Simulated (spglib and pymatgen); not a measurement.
This cell was written in a non-standard basis with a shifted origin.

```
Be3P2H4O10
1.0
  -13.15138     7.95790    -5.02404
   -5.24751     5.74528    -3.19099
   -1.10422    -7.94310    -7.07949
Be H O P
6 8 20 4
Direct
  0.93713   0.55664   0.74498
  0.06033   0.31024   0.24498
  0.54343   0.83944   0.15258
  0.13423   0.65784   0.65258
  0.86323   0.20904   0.33738
  0.45403   0.02744   0.83738
  0.47373   0.61584   0.68358
  0.32043   0.97284   0.59078
  0.77893   0.00544   0.18358
  0.16823   0.27724   0.09078
  0.67703   0.89404   0.39918
  0.82923   0.58964   0.89918
  0.52373   0.25104   0.30638
  0.21853   0.86144   0.80638
  0.68293   0.97284   0.34928
  0.91983   0.94484   0.38658
  0.20363   0.35864   0.53878
  0.54123   0.68344   0.03878
  0.01373   0.31124   0.84928
  0.20003   0.59404   0.19408
  0.45623   0.18344   0.95118
  0.53503   0.79764   0.29588
  0.71403   0.13664   0.82718
  0.28343   0.73024   0.16278
  0.84943   0.37844   0.10338
  0.46243   0.06924   0.69408
  0.74463   0.80784   0.66278
  0.07763   0.92204   0.60338
  0.79743   0.27284   0.79588
  0.79383   0.50824   0.45118
  0.31453   0.89404   0.64068
  0.98373   0.55564   0.14068
  0.25283   0.05904   0.32718
  0.14803   0.48844   0.88658
  0.80173   0.13864   0.88968
  0.19573   0.72824   0.10028
  0.77993   0.55984   0.60028
  0.21753   0.30704   0.38968
```

Q: What is the symmetry of this crystal? Give space group, standard cell and sites.

A: Monoclinic, point group 2/m, Pearson symbol mS76; the primitive cell holds 38 atoms. Sites, in one of the equivalent choices of origin:

Space group C2/c (No. 15); a = 16.172 Å, b = 4.624 Å, c = 9.646 Å, α = 90.00°, β = 94.82°, γ = 90.00°

```csv
atom,site,symmetry,x,y,z
Be,8f,1,0.2477,0.0454,0.1576
Be,4e,2,0.0000,0.1884,0.2500
H,8f,1,0.4338,0.0974,0.3114
H,8f,1,0.0914,0.3261,0.0958
P,8f,1,0.1556,0.0421,0.3947
O,8f,1,0.1768,0.3641,0.3916
O,8f,1,0.1675,0.0812,0.0438
O,8f,1,0.0461,0.4154,0.1457
O,8f,1,0.2816,0.3812,0.1991
O,8f,1,0.0669,0.0194,0.8322
```

Coordinates from mp-24674 of the Materials Project (computed, not measured). Analysis: spglib and pymatgen, 0.01 Å.
